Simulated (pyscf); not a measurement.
# Routes from `[SiH3][O][SnH3]` + `[OH2]`

Candidate steps break at most two bonds and form at most two. Each was searched with GFN2-xTB (tblite) first. Structures and frequencies: ωB97X-D3(BJ)/def2-SVP in PySCF. Energies: ωB97M-D3(BJ)/def2-TZVP, kJ/mol, from the separated reactants, singlet surface; ΔG‡ with ideal gas, 1 atm, RRHO with modes under 100 cm⁻¹ raised to 100, one conformer, R ln 2 for chiral ones without a mode under 150 cm⁻¹.

| products | type | ΔE‡ | ΔE | ΔG‡ 298 K | ΔG‡ 900 K | ν‡ (cm⁻¹) |
|---|---|---|---|---|---|---|
| HO–SiH₃ + HO–SnH₃ | four-centre exchange (O–Sn, H–O broken, H–O, O–Sn formed) | 43.3 | +17.7 | 84.1 | 177.5 | 676i |
| HO–SiH₃ + HO–SnH₃ | four-centre exchange (O–Si, H–O broken, O–Si, H–O formed) | 89.7 | +17.7 | 134.5 | 233.2 | 757i |

Row 1: On the reactant side the descent ends in a complex (not fully relaxed), 31.3 kJ/mol under the separated species and 73.4 kJ/mol under the saddle at ωB97X-D3(BJ)/def2-TZVP. On the product side the descent ends in a bound adduct, 39.3 kJ/mol under the separated species and 57.1 kJ/mol under the saddle at ωB97X-D3(BJ)/def2-TZVP. Row 2: On the reactant side the descent ends in a complex, 20.8 kJ/mol under the separated species and 110.8 kJ/mol under the saddle at ωB97X-D3(BJ)/def2-TZVP. On the product side the descent ends in a complex (not fully relaxed), 17.9 kJ/mol under the separated species and 83.7 kJ/mol under the saddle at ωB97X-D3(BJ)/def2-TZVP. 

Plain bond fissions and candidates not yet searched are not listed, and one of them may be faster. Each barrier is that of the saddle found; lower ones may exist. Elements past Kr carry the def2 core potentials, without spin-orbit coupling.
